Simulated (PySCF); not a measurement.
Be3, SMILES [Be]1[Be][Be]1. Atoms are numbered in the order given.

```xyz
3

Be    -1.2628     0.0000     0.0000
Be     0.6314    -1.0936     0.0000
Be     0.6314     1.0936     0.0000
```

Coordinates come from a B3LYP-D3(BJ)/def2-TZVPD optimisation.

These are TDA-B3LYP/def2-TZVPD in PySCF values and carry that method's errors.

Vertical excitations; the highest root listed may be one member of a degenerate set. Gas-phase values at a fixed geometry. State labels are in the subgroup C2v.

| state | symmetry | energy (eV) | λ (nm) | f | main pairs |
|---|---|---|---|---|---|
| S1 | A2 | 1.47 | 841 | 0.000 | HOMO→LUMO (degenerate set) |
| S2 | B2 | 1.47 | 841 | 0.000 | HOMO−1→LUMO (degenerate set) |
| S3 | B1 | 1.89 | 657 | 0.050 | HOMO→LUMO+1 (degenerate set) |
| S4 | A1 | 1.89 | 657 | 0.050 | HOMO−1→LUMO+1 (degenerate set) |
| S5 | B1 | 2.81 | 441 | 0.000 | HOMO−1→LUMO+3 50 %, HOMO→LUMO+2 50 % |
| S6 | A1 | 3.04 | 408 | 0.000 | HOMO−1→LUMO+2 48 %, HOMO→LUMO+3 48 % |
| S7 | A2 | 4.28 | 290 | 0.000 | HOMO−1→LUMO+4 49 %, HOMO→LUMO+5 49 % |
| S8 | A2 | 4.31 | 288 | 0.000 | HOMO→LUMO+5, HOMO−1→LUMO+4 (degenerate set) |
| S9 | B2 | 4.31 | 288 | 0.000 | HOMO−1→LUMO+5, HOMO→LUMO+4 (degenerate set) |
| S10 | B1 | 4.81 | 258 | 1.093 | HOMO→LUMO+2 24 %, HOMO−1→LUMO+3 24 %, HOMO→LUMO+8 15 %, HOMO→LUMO+1 10 % |
| T1 | A2 | 0.74 | 1679 | 0 | HOMO→LUMO (degenerate set) |
| T2 | B2 | 0.74 | 1679 | 0 | HOMO−1→LUMO (degenerate set) |
| T3 | A1 | 0.96 | 1293 | 0 | HOMO−1→LUMO+1 (degenerate set) |
| T4 | B1 | 0.96 | 1293 | 0 | HOMO→LUMO+1 (degenerate set) |
Triplets are in the Tamm–Dancoff approximation.
